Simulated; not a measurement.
**Convergence test for Te2Mo (P1, 6 atoms in the cell)**

```yaml
crystal:
  lattice:
    - [3.56565, 0.00000, 0.00000]
    - [-1.78283, 3.08794, 0.00000]
    - [0.00000, 0.00000, 14.64778]
  atoms:
    - { symbol: Te, position: [0.31991, 0.69627, 0.62889] }
    - { symbol: Te, position: [0.68012, 0.32184, 0.37052] }
    - { symbol: Te, position: [0.66288, 0.33309, 0.11909] }
    - { symbol: Te, position: [0.32740, 0.67932, 0.87633] }
    - { symbol: Mo, position: [0.31537, 0.65476, 0.25381] }
    - { symbol: Mo, position: [0.69432, 0.31471, 0.75136] }
```

Computed with HSE06, default PAW files made with PBE (plane waves).

The starting cell comes from a database of computed structures (which also holds hypothetical and non-ambient phases and stackings), without a prior relaxation at this level. Its atoms were displaced at random from the sites of space group no. 194. Spin-orbit coupling is off. In the base run, with a pressure of about -3 GPa the cell is away from its equilibrium volume at this level. In the base run, forces exceed 1 eV/Å. The program's pressure includes its estimate of the finite-basis (Pulay) stress.

Held fixed: basis.ecutwfc = 420 eV; hamiltonian.xc = hse06; hamiltonian.pseudopotentials = {kind: paw} (the program's default PAW files); scf.occupations.method = fixed.

ΔF is the free energy per atom less that of the last row (4 4 1).

| kpoints.mp_grid.grid | ΔF (meV/atom) | pressure (GPa) | largest force (eV/Å) | gap on the mesh (eV) | k-points | iterations | rough core time (s) |
|---|---|---|---|---|---|---|---|
| 1 1 1 | 2859.5 | 8.97 | 6.092 | 2.374 | 1 | 42 | 10 |
| 2 2 1 | 237.8 | -2.61 | 3.904 | 1.822 | 4 | 29 | 80 |
| 3 3 1 | -15.4 | -3.71 | 3.038 | 1.506 | 5 | 27 | 100 |
| 4 4 1 | 0.00 | -3.34 | 3.018 | 1.366 | 10 | 26 | 200 |

Largest force within 0.01 eV/Å of the last row: only the last setting itself: the one before it still differs by 0.020 eV/Å, so the series does not show convergence to this tolerance.

Energy within 1 meV/atom of the last row: only the last setting itself: the one before it still differs by 15 meV/atom, so the series does not show convergence to this tolerance.

Gaps are taken between levels on the mesh.

Keys are those of the program.
